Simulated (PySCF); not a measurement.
Gas-phase reaction: AgH + 2 F ⇌ AgF + HF

Method: PySCF energies (xtb for GFN2) plus ideal-gas RRHO corrections (1 bar). † marks an energy on the PBE0/def2-TZVP geometry and frequencies; other levels use their own. MP2 and CCSD(T) freeze the core. Open shells (unrestricted): F (multiplicity 2, electronic degeneracy 6); the rest are closed-shell singlets. GFN2 has no spin-polarisation term. Spin-orbit splitting is ignored; it lowers the true energy and changes the entropy of F. Ag: scalar-relativistic def2 core potential, no spin-orbit coupling. MP2 isn't extrapolated to the basis-set limit; its ΔH°(298 K) is -645.0 kJ in def2-SVP and -698.1 kJ in def2-TZVPP. CCSD(T) isn't extrapolated to the basis-set limit; its ΔH°(298 K) is -596.2 kJ in def2-SVP and -644.2 kJ in def2-TZVPP. The harmonic model lacks anharmonicity and excited electronic states, which grow with temperature; levels with a mode under 35 cm⁻¹ are left out. Warning, large T1 diagnostic: AgF, AgH (CCSD(T)/def2-SVP†, CCSD(T)/def2-TZVPP†).

| level | ΔE electronic, kJ | ΔH°(298 K), kJ | ΔS°(298 K), J/K | ΔG°(800 K), kJ |
|---|---|---|---|---|
| CCSD(T)/def2-SVP† | -610 | -596 | -116 | -501 |
| CCSD(T)/def2-TZVPP† | -658 | -644 | -116 | -549 |
| GFN2-xTB | -542 | -529 | -114 | -436 |
| M06-2X/def2-TZVP† | -688 | -674 | -116 | -579 |
| MP2/def2-TZVPP† | -712 | -698 | -116 | -603 |
| PBE/def2-SVP | -677 | -664 | -116 | -569 |
| PBE/def2-TZVP† | -691 | -677 | -116 | -582 |
| PBE0/def2-QZVP† | -667 | -653 | -116 | -558 |
| PBE0/def2-TZVP | -652 | -638 | -116 | -543 |
| r2SCAN/def2-TZVP† | -657 | -643 | -116 | -548 |
| LDA/def2-TZVP† | -793 | -779 | -116 | -685 |
ΔH° is lowest at LDA/def2-TZVP† and highest at GFN2-xTB. No reference value is set beside these.
